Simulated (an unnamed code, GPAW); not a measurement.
**Si/Au(110): simulated STM images**

Aim: Tersoff-Hamann images of Si/Au(110) at several biases.

Method: unnamed-code plane waves; slab in vacuum with a dipole correction, relaxation, in the first sound run; inputs show where later runs differ, in GPAW 26.7.0 and the unnamed code.

## Step 1: The structure

The cell holds 6 atoms: 5 Au and 1 Si. Its edges and angles: a = 4.080 Å, b = 2.885 Å, c = 25.371 Å, α = 90.0°, β = 90.0°, γ = 90.0°. Vacuum lies along c.

## Step 2: Relaxation

Forces are removed first; all later runs use this geometry. The lowest 3 atoms are held at bulk positions and keep their forces.

File input.yaml:

```yaml
crystal:
  lattice:
    - [4.08, 0.0, 0.0]
    - [0.0, 2.8849956672, 0.0]
    - [0.0, 0.0, 25.3714413805]
  atoms:
    - { symbol: Au, position: [0.0, 0.0, 0.3547295506] }
    - { symbol: Au, position: [0.5, 0.5, 0.4115847293] }
    - { symbol: Au, position: [0.0, 0.0, 0.468439908] }
    - { symbol: Au, position: [0.5, 0.5, 0.5252950867] }
    - { symbol: Au, position: [0.0, 0.0, 0.5821502654] }
    - { symbol: Si, position: [0.5, 0.0, 0.6452704494] }
kpoints:
  mp_grid: { grid: [8, 11, 1] }
hamiltonian:
  xc: pbe
scf:
  occupations: { method: fermi_dirac, width: 0.1 }
efield:
  axis: 3
  dipole_correction: true
  ramp_width: 0.05
relax:
  f_tol: 0.02
  max_steps: 60
  constraints: [{ sites: [0, 1, 2] }]
output:
  write_potential: true
  write_density: true
  volumetric_format: npy
```

Launch:

```
> dft run input.yaml --threads 4 --pin off --max-ram 8192MiB --backend cpu --events-out ev --progress --plain --runs-dir out
```

Numbers of over 12 decimals in the logs are rounded to 6 here.

The log of the run:

```text
Engine: dft, x86_64-unknown-linux-gnu
Pseudopotentials: kind: paw
Pseudopotential: Au, paw, valence charge 19, recommended cutoff 420 eV (normal), Au.paw
Pseudopotential: Si, paw, valence charge 4, recommended cutoff 420 eV (normal), Si.paw
Functional definition: PBE
  parameter kappa = 0.804
  parameter beta = 0.066725
  exchange = pbe_x(kappa = kappa, mu = beta*pi^2/3)
  correlation = pbe_c(beta = beta)
Crystal: 6 atoms, lattice volume = 298.642 Å³
Basis set: ecut = 420 eV, 5841 PW (Γ), exchange–correlation on 60×40×360 points (8 copies of the dense FFT grid, shifted against one another)
Bands: 60, of which v1, the nominal top of the filled ones, is band 50 counted from 1 (49 counted from 0)
Symmetry: 4 space group operations
Space group: Pmm2 (ITA 25), of the structure as read, at distance tolerance 6.7e-5 Å
k-points: 30 of 88
Non-local potential: Au, projectors of the file, l = 0: 3, l = 1: 2, l = 2: 2, l = 3: 1
Non-local potential: Si, projectors of the file, l = 0: 2, l = 1: 2, l = 2: 2
PAW form: soft (Blöchl's): semilocal exchange-correlation on the pseudo side does not see the compensation charge
PAW one-centre angular grid: Au, 590 points (default); XC on 64 Gauss nodes
PAW one-centre angular grid: Si, 110 points (default); XC on 64 Gauss nodes
Initial density: superposition of atomic densities (neutral atoms: chi_scale 0, normalization atom), corrected by the library's trained network
Initial wavefunctions: pseudopotential atomic-orbital guess
Functional: x = pbe(κ = 0.804, μ = 0.219515), c = pbe(β = 0.066725)
SCF iter   1: F=—  HF=-66380.694648 eV  |F-HF|=—  |Δ(HF+E_count)|=         —  Δρ=2.04e-3  dr2=2.06e-1  ethr=1.77e-3  p=0.006 e·Å  D=3.43e-3 V/Å  ΔV_dip=-0.09 eV  dr2_dipole=9.62e-2  V_vac-E_F(+/−)=4.41/4.50 eV  ⟨swp⟩=9.1  Hψ=8190  notcnv=0  defer=23
efield: sawtooth ramp at fractional position 0.9750 (placed from the atoms, in the widest stretch of the axis that holds none; the zero of the levels goes with the place), width 0.0500; the density the first Hamiltonian is built on has a dipole p = 0.006 e·Å; the dipole correction subtracts the counter field D = 3.43e-3 V/Å, which shifts the + side's vacuum level by -0.09 eV against the − side's; the planar-averaged density in the ramp window peaks in size at 4.2e-6 e/Å³
preconditioner: auto → LDOS  [metal: Δε(μ)=0.033 eV  Ē_g=8.212 eV  σ=0.100 eV  W_gap=0.08  n_scr=54 (ndim 8)  ℏωp=16.5 eV  f_vac=0.593  D(μ)=2.39/eV (n_scr^D=8)  β→1.0]
SCF iter   2: F=—  HF=-66380.696355 eV  |F-HF|=—  |Δ(HF+E_count)|=   1.71e-3  Δρ=1.06e-3  dr2=7.48e-3  ethr=2.09e-4  p=0.029 e·Å  D=1.76e-2 V/Å  ΔV_dip=-0.45 eV  dr2_dipole=4.08e-4  V_vac-E_F(+/−)=4.44/4.89 eV  ⟨swp⟩=2.3  Hψ=2617  notcnv=0  defer=54
SCF iter   3: F=—  HF=-66380.695857 eV  |F-HF|=—  |Δ(HF+E_count)|=   4.98e-4  Δρ=6.04e-4  dr2=2.68e-3  ethr=7.56e-6  p=0.027 e·Å  D=1.63e-2 V/Å  ΔV_dip=-0.41 eV  dr2_dipole=4.86e-4  V_vac-E_F(+/−)=4.43/4.84 eV  ⟨swp⟩=3.0  Hψ=3834  notcnv=0  defer=54
SCF iter   4: F=—  HF=-66380.695318 eV  |F-HF|=—  |Δ(HF+E_count)|=   5.39e-4  Δρ=1.03e-4  dr2=1.13e-4  ethr=2.71e-6  p=0.029 e·Å  D=1.75e-2 V/Å  ΔV_dip=-0.44 eV  dr2_dipole=4.28e-5  V_vac-E_F(+/−)=4.42/4.87 eV  ⟨swp⟩=2.0  Hψ=2666  notcnv=0  defer=53
iter 5 did not close the SCF: its close was put off for the readings that it lacked (scf_convergence_deferred on its scf_iter line)
SCF iter   5: F=-66380.695307 eV  HF=-66380.695309 eV  |F-HF|=2.07e-6  |Δ(HF+E_count)|=   8.62e-6  Δρ=2.73e-5  dr2=4.07e-6  ethr=1.15e-7  p=0.029 e·Å  D=1.77e-2 V/Å  ΔV_dip=-0.45 eV  dr2_dipole=9.95e-7  V_vac-E_F(+/−)=4.42/4.87 eV  ⟨swp⟩=2.0  Hψ=2607  notcnv=0  defer=53
SCF iter   6: F=-66380.695310 eV  HF=-66380.695310 eV  |F-HF|=1.01e-7  |Δ(HF+E_count)|=   9.93e-7  Δρ=1.04e-5  dr2=4.09e-7  ethr=4.11e-9  p=0.029 e·Å  D=1.78e-2 V/Å  ΔV_dip=-0.45 eV  dr2_dipole=4.02e-8  V_vac-E_F(+/−)=4.42/4.87 eV  ⟨swp⟩=10.1  Hψ=15783  notcnv=0
SCF 1 converged in 6 iterations: F = -66380.695310 eV  dr2 = 4.09e-7
  greatest PAW one-centre occupation: 1.000 electrons in one spin orbital (limit 2), on the Au atom at site 4 (counted from 0), in its partial waves of l = 0
relax step   1: F+E_penalty+E_count = -66380.69531011 eV  Δ(F+E_penalty+E_count) = +0.000e0 eV  max|allowed force component| = 1.344e0 eV/Å  Δτ_max = 0.0000 Å  (6 SCF iters, dr2 threshold 1.00e-5 eV, accepted)
Initial density: handed on by an earlier stage of this run
Initial wavefunctions: those handed on with the density
iter 1 solved again at ethr=1.43e-4 eV; its pass at ethr=3.10e-3 eV (dr2=1.42e-1 eV) is discarded
SCF iter   1: F=—  HF=-66380.916235 eV  |F-HF|=—  |Δ(HF+E_count)|=         —  Δρ=6.92e-3  dr2=1.36e-1  ethr=1.43e-4  p=0.029 e·Å  D=1.78e-2 V/Å  ΔV_dip=-0.45 eV  dr2_dipole=1.14e-3  V_vac-E_F(+/−)=4.45/4.90 eV  ⟨swp⟩=1.9  Hψ=7400  notcnv=0  defer=53
efield: sawtooth ramp at fractional position 0.9750 (handed on by an earlier solve), width 0.0500; the density the first Hamiltonian is built on has a dipole p = 0.029 e·Å; the dipole correction subtracts the counter field D = 1.78e-2 V/Å, which shifts the + side's vacuum level by -0.45 eV against the − side's; the planar-averaged density in the ramp window peaks in size at 8.6e-6 e/Å³
preconditioner: auto → LDOS  [metal: Δε(μ)=0.018 eV  Ē_g=8.242 eV  σ=0.100 eV  W_gap=0.04  n_scr=54 (ndim 8)  ℏωp=16.5 eV  f_vac=0.594  D(μ)=2.01/eV (n_scr^D=8)  β→1.0]
SCF iter   2: F=—  HF=-66380.902823 eV  |F-HF|=—  |Δ(HF+E_count)|=   1.34e-2  Δρ=3.40e-3  dr2=8.51e-2  ethr=1.38e-4  p=0.026 e·Å  D=1.55e-2 V/Å  ΔV_dip=-0.39 eV  dr2_dipole=7.56e-3  V_vac-E_F(+/−)=4.50/4.90 eV  ⟨swp⟩=2.0  Hψ=3332  notcnv=0  defer=53
SCF iter   3: F=—  HF=-66380.887258 eV  |F-HF|=—  |Δ(HF+E_count)|=   1.56e-2  Δρ=7.60e-4  dr2=2.61e-3  ethr=8.60e-5  p=0.026 e·Å  D=1.55e-2 V/Å  ΔV_dip=-0.39 eV  dr2_dipole=4.53e-5  V_vac-E_F(+/−)=4.51/4.90 eV  ⟨swp⟩=2.0  Hψ=3436  notcnv=0  defer=58
SCF iter   4: F=—  HF=-66380.886758 eV  |F-HF|=—  |Δ(HF+E_count)|=   5.01e-4  Δρ=3.04e-4  dr2=4.29e-4  ethr=2.63e-6  p=0.025 e·Å  D=1.53e-2 V/Å  ΔV_dip=-0.39 eV  dr2_dipole=1.90e-6  V_vac-E_F(+/−)=4.51/4.90 eV  ⟨swp⟩=2.8  Hψ=3582  notcnv=0  defer=58
SCF iter   5: F=-66380.886648 eV  HF=-66380.886660 eV  |F-HF|=1.15e-5  |Δ(HF+E_count)|=   9.77e-5  Δρ=6.02e-5  dr2=2.06e-5  ethr=1.01e-7  p=0.025 e·Å  D=1.54e-2 V/Å  ΔV_dip=-0.39 eV  dr2_dipole=1.24e-6  V_vac-E_F(+/−)=4.51/4.90 eV  ⟨swp⟩=12.0  Hψ=17720  notcnv=0
SCF 2 converged in 5 iterations: F = -66380.886648 eV  dr2 = 2.06e-5
relax step   2: F+E_penalty+E_count = -66380.88664850 eV  Δ(F+E_penalty+E_count) = -1.913e-1 eV  max|allowed force component| = 2.202e-1 eV/Å  Δτ_max = 0.1945 Å  (5 SCF iters, dr2 threshold 1.00e-4 eV, accepted)
SCF iter   1: F=—  HF=-66380.891786 eV  |F-HF|=—  |Δ(HF+E_count)|=         —  Δρ=1.26e-3  dr2=4.01e-3  ethr=3.71e-5  p=0.025 e·Å  D=1.54e-2 V/Å  ΔV_dip=-0.39 eV  dr2_dipole=7.39e-5  V_vac-E_F(+/−)=4.51/4.90 eV  ⟨swp⟩=3.0  Hψ=4393  notcnv=0  defer=63
efield: sawtooth ramp at fractional position 0.9750 (handed on by an earlier solve), width 0.0500; the density the first Hamiltonian is built on has a dipole p = 0.025 e·Å; the dipole correction subtracts the counter field D = 1.54e-2 V/Å, which shifts the + side's vacuum level by -0.39 eV against the − side's; the planar-averaged density in the ramp window peaks in size at 8.4e-6 e/Å³
preconditioner: auto → LDOS  [metal: Δε(μ)=0.062 eV  Ē_g=8.281 eV  σ=0.100 eV  W_gap=0.15  n_scr=54 (ndim 8)  ℏωp=16.5 eV  f_vac=0.594  D(μ)=1.90/eV (n_scr^D=8)  β→1.0]
SCF iter   2: F=—  HF=-66380.891351 eV  |F-HF|=—  |Δ(HF+E_count)|=   4.35e-4  Δρ=6.01e-4  dr2=3.34e-3  ethr=4.05e-6  p=0.025 e·Å  D=1.53e-2 V/Å  ΔV_dip=-0.39 eV  dr2_dipole=4.72e-4  V_vac-E_F(+/−)=4.52/4.91 eV  ⟨swp⟩=2.8  Hψ=3558  notcnv=0  defer=60
SCF iter   3: F=—  HF=-66380.890809 eV  |F-HF|=—  |Δ(HF+E_count)|=   5.41e-4  Δρ=1.42e-4  dr2=1.09e-4  ethr=3.38e-6  p=0.025 e·Å  D=1.51e-2 V/Å  ΔV_dip=-0.38 eV  dr2_dipole=4.64e-6  V_vac-E_F(+/−)=4.52/4.91 eV  ⟨swp⟩=2.0  Hψ=3065  notcnv=0  defer=60
SCF iter   4: F=—  HF=-66380.890809 eV  |F-HF|=—  |Δ(HF+E_count)|=   3.50e-8  Δρ=6.41e-5  dr2=2.46e-5  ethr=1.11e-7  p=0.025 e·Å  D=1.51e-2 V/Å  ΔV_dip=-0.38 eV  dr2_dipole=4.57e-7  V_vac-E_F(+/−)=4.52/4.91 eV  ⟨swp⟩=3.0  Hψ=3638  notcnv=0  defer=60
SCF iter   5: F=-66380.890803 eV  HF=-66380.890805 eV  |F-HF|=1.38e-6  |Δ(HF+E_count)|=   4.94e-6  Δρ=1.69e-5  dr2=1.97e-6  ethr=3.06e-9  p=0.025 e·Å  D=1.51e-2 V/Å  ΔV_dip=-0.38 eV  dr2_dipole=5.31e-8  V_vac-E_F(+/−)=4.52/4.91 eV  ⟨swp⟩=10.8  Hψ=15953  notcnv=0
SCF 3 converged in 5 iterations: F = -66380.890803 eV  dr2 = 1.97e-6
relax step   3: F+E_penalty+E_count = -66380.89080316 eV  Δ(F+E_penalty+E_count) = -4.155e-3 eV  max|allowed force component| = 2.723e-3 eV/Å  Δτ_max = 0.0367 Å  (5 SCF iters, dr2 threshold 3.03e-6 eV, accepted)
iter 1 solved again at ethr=2.04e-9 eV; its pass at ethr=3.10e-3 eV (dr2=2.02e-6 eV) is discarded
SCF iter   1: F=—  HF=-66380.890813 eV  |F-HF|=—  |Δ(HF+E_count)|=         —  Δρ=1.69e-5  dr2=2.02e-6  ethr=2.04e-9  p=0.025 e·Å  D=1.51e-2 V/Å  ΔV_dip=-0.38 eV  dr2_dipole=6.34e-8  V_vac-E_F(+/−)=4.52/4.91 eV  ⟨swp⟩=1.0  Hψ=4382  notcnv=0  defer=58
efield: sawtooth ramp at fractional position 0.9750 (handed on by an earlier solve), width 0.0500; the density the first Hamiltonian is built on has a dipole p = 0.025 e·Å; the dipole correction subtracts the counter field D = 1.51e-2 V/Å, which shifts the + side's vacuum level by -0.38 eV against the − side's; the planar-averaged density in the ramp window peaks in size at 8.1e-6 e/Å³
preconditioner: auto → LDOS  [metal: Δε(μ)=0.064 eV  Ē_g=8.289 eV  σ=0.100 eV  W_gap=0.16  n_scr=54 (ndim 8)  ℏωp=16.5 eV  f_vac=0.594  D(μ)=1.90/eV (n_scr^D=8)  β→1.0]
SCF iter   2: F=—  HF=-66380.890805 eV  |F-HF|=—  |Δ(HF+E_count)|=   8.17e-6  Δρ=1.87e-5  dr2=2.51e-6  ethr=2.04e-9  p=0.025 e·Å  D=1.51e-2 V/Å  ΔV_dip=-0.38 eV  dr2_dipole=2.67e-8  V_vac-E_F(+/−)=4.52/4.91 eV  ⟨swp⟩=2.0  Hψ=3095  notcnv=0  defer=58
SCF iter   3: F=-66380.890804 eV  HF=-66380.890805 eV  |F-HF|=9.42e-9  |Δ(HF+E_count)|=   4.67e-7  Δρ=2.46e-6  dr2=2.44e-8  ethr=1.01e-10  p=0.025 e·Å  D=1.51e-2 V/Å  ΔV_dip=-0.38 eV  dr2_dipole=9.97e-11  V_vac-E_F(+/−)=4.52/4.91 eV  ⟨swp⟩=9.5  Hψ=14698  notcnv=0
SCF 4 converged in 3 iterations: F = -66380.890804 eV  dr2 = 2.44e-8
relax step   4: F+E_penalty+E_count = -66380.89080449 eV  Δ(F+E_penalty+E_count) = -1.328e-6 eV  max|allowed force component| = 2.771e-3 eV/Å  Δτ_max = 0.0000 Å  (3 SCF iters, accepted)
NSCF: frozen V_eff on 30 k-points
the band table was solved once a step of the walk had ended and its energy, with any forces and stress, was formed, with the checks that follow a solve (9763 applications of the Hamiltonian). They found nothing against the state; the energy, forces and stress were not computed again (output.eigenvalues in the input reference)
WARN: The output density's exchange-correlation potential varies sharply where the density is thin. Do not read a vacuum level from v_tot or v_xc, or from such a field of the output density. On a cell that repeats whose density bears no net charge and no dipole along the vacuum's axis use v_es (v_loc + v_h of the components); under efield.dipole_correction with no amplitude use v_es + v_field, which holds any externa [...]
SCF converged after 3 iterations
Free energy (F): -66380.890804 eV
Harris-Foulkes:  -66380.890805 eV  (|F-HF|=9.42e-9)
Internal energy: -66380.825935 eV  (E = F + TS)
E sigma→0 (E₀):  -66380.858370 eV
Entropy (-TS):   -0.064869 eV (-10.812 meV/atom)
Fermi energy:    3.245812 eV
Dipole field:    D = 0.015118 V/Å  (p = 0.024950 e·Å, saw-weighted, corrected)
Work function:   Φ+ = 4.5222 eV   Φ− = 4.9057 eV
Levels:          The Fermi level and band energies are counted from a zero that moves with the ramp; work functions are not
--- Per-component energies (eV) ---
  E_band       = -2674.344999
  E_kinetic    = 3059.052521
  E_local      = -160722.230925  (includes V_loc(G=0)·N_el)
  E_nonlocal   = 395.582460
  E_hartree    = 78910.425079
  E_xc         = -1192.325612
  E_vxc        = -1418.694379  (∫ρ·V_xc dr)
  E_paw        = -49045.318335  (= ΣΔE_a)
  E_vpaw       = -1809.745911  (= ΣTr[D̂ρ^β])
  E_aug_tail   = 0.007240  (compensation charges beyond the density's cutoff)
  E_efield     = 0.000189  (sawtooth field / dipole correction)
  E_vefield    = 0.829685  (∫n·V_field dr)
  E_ewald      = 62213.981448
  E_smearing   = -0.064869  (= −TS)
  E_closure    = 0.000000  (closes the sum)
  Σ components = -66380.890804   (vs F -66380.890804, Δ=0.00e0)
--- Forces (eV/Å), atoms counted from 1 ---
  atom   1  Au     0.00000000     0.00000000     0.00591520
  atom   2  Au     0.00000000     0.00000000    -0.43171803
  atom   3  Au     0.00000000     0.00000000     0.42148794
  atom   4  Au     0.00000000     0.00000000     0.00277126
  atom   5  Au     0.00000000     0.00000000    -0.00034312
  atom   6  Si     0.00000000     0.00000000     0.00190348
  max |Σ_I F_I| component: 1.67e-5 eV/Å
--- Band table (eV; the first three rows and the last of 30) ---
  k-point 0: bands = [... 46 lower, 1.1852, 1.6161, 1.7564, 3.4990, 3.7789, 5.6518, 6.5511, 6.5660, ... 6 higher]
  k-point 1: bands = [... 46 lower, 1.2708, 1.4108, 1.8459, 3.6596, 4.0872, 5.8248, 6.5562, 6.9122, ... 6 higher]
  k-point 2: bands = [... 46 lower, 1.2283, 1.5051, 2.1060, 4.0733, 4.6908, 5.7781, 6.3635, 7.6836, ... 6 higher]
  k-point 29: bands = [... 46 lower, 2.1106, 2.6874, 3.4988, 3.6535, 5.0491, 5.3688, 6.3261, 6.4812, ... 6 higher]
--- Relaxed structure (4 steps of the walk, 4 accepted, 0 SCFs on fresh bases) ---
  F+E_penalty+E_count = -66380.89080449 eV   max|allowed force component| = 2.771e-3 eV/Å
  atoms:
    - { symbol: Au, position: [0.0, 0.0, 0.354730] }
    - { symbol: Au, position: [0.5, 0.5, 0.411585] }
    - { symbol: Au, position: [0.0, 0.0, 0.468439908] }
    - { symbol: Au, position: [0.5, 0.5, 0.529975] }
    - { symbol: Au, position: [0.0, 0.0, 0.591262] }
    - { symbol: Si, position: [0.5, 0.0, 0.643505] }
```

It took 19 s on 4 threads of Intel Xeon 6975P-C (Granite Rapids), shared host; peak memory 0.93 GiB; 75 s of CPU time.

Relaxation path:

```tsv
step	energy less that of the first step (eV)	largest force component (eV/Å)
1	0.0000	1.3444
2	-0.1913	0.2202
3	-0.1955	0.0027
4	-0.1955	0.0028
```

Forces are held to the 4 operations that the run works with; a distortion that breaks them can't arise in this run.

The atoms that moved most (Å):

```tsv
atom	dx	dy	dz	length
Au5	0.000	0.000	0.231	0.231
Au4	0.000	0.000	0.119	0.119
Si6	0.000	0.000	-0.045	0.045
```

The relaxed structure:

```
Au Si
1.0
     4.08000    0.00000    0.00000
     0.00000    2.88500    0.00000
     0.00000    0.00000   25.37144
Au Si
5 1
Cartesian
  0.0000 0.0000 9.0000
  2.0400 1.4425 10.4425
  0.0000 0.0000 11.8850
  2.0400 1.4425 13.4462
  0.0000 0.0000 15.0012
  2.0400 0.0000 16.3266
```

This step gave:

| Property | Result |
| --- | --- |
| free energy | -66380.8908 eV |
| smearing term TS | 0.06487 eV |
| symmetry operations | 4 |
| upper work function | 4.522 eV |
| lower work function | 4.906 eV |
| dipole along the normal | 0.02495 e·Å |
| dipole field | 0.01512 V/Å |
| vacuum level above | 7.768 eV |
| vacuum level below | 8.152 eV |

The electrostatic potential energy of an electron (with the applied field's), less the Fermi level, planar mean oscillates, so the rows of the table below give means over windows of 1.55 Å about each position, cut where the curve ends. Its maxima inside the range that stand out by 2 % of the span (Å: eV): 9.7: -7.16, 11.1: -7.49, 12.7: -5.57, 14.2: -5.95, 15.8: -7.48. Its minima: 9.0: -8.88, 10.4: -9.60, 11.8: -9.51, 13.4: -9.40, 15.1: -10.1, 16.2: -8.23.

Table of electrostatic potential energy of an electron (with the applied field's), less the Fermi level, planar mean by z; means over each step:

```tsv
z (Å)	electrostatic potential energy of an electron (with the applied field's), less the Fermi level, planar mean (eV)
0.78	4.87
2.33	4.91
3.88	4.91
5.43	4.90
6.98	4.63
8.53	-3.87
10.08	-8.43
11.63	-8.42
13.18	-7.74
14.73	-8.34
16.28	-6.45
17.83	3.38
19.38	4.51
20.93	4.52
22.48	4.52
24.03	4.52
```

The valence density, planar mean oscillates, so the rows of the table below give means over windows of 1.48 Å about each position, cut where the curve ends. Its maxima inside the range that stand out by 2 % of the span (Å: e/Å³): 9.0: 1.48, 10.4: 1.51, 11.8: 1.50, 13.4: 1.48, 14.9: 1.49. Its minima: 9.7: 0.713, 11.1: 0.714, 12.7: 0.568, 14.2: 0.574.

The valence density, planar mean by z; means over each step:

```tsv
z (Å)	valence density, planar mean (e/Å³)
5.18	7.8e-5
6.66	0.00475
8.14	0.430
9.62	1.12
11.10	1.12
12.58	1.02
14.06	1.02
15.54	0.836
17.02	0.124
18.50	0.00728
19.98	1.3e-4
```

The relaxation lowered the energy of the cell by 0.195 eV.

(Part 1 of 3 ends here.)

[Logs are printed without paths, hosts, clocks, repeated set-up lines and the standing remarks that a program may print on its own settings, such as how far it seeks lower states.]

[Hosts, paths, dates, database ids (printed as entryN), source tags and the programs' standing remarks are cut or masked in the printed files.]
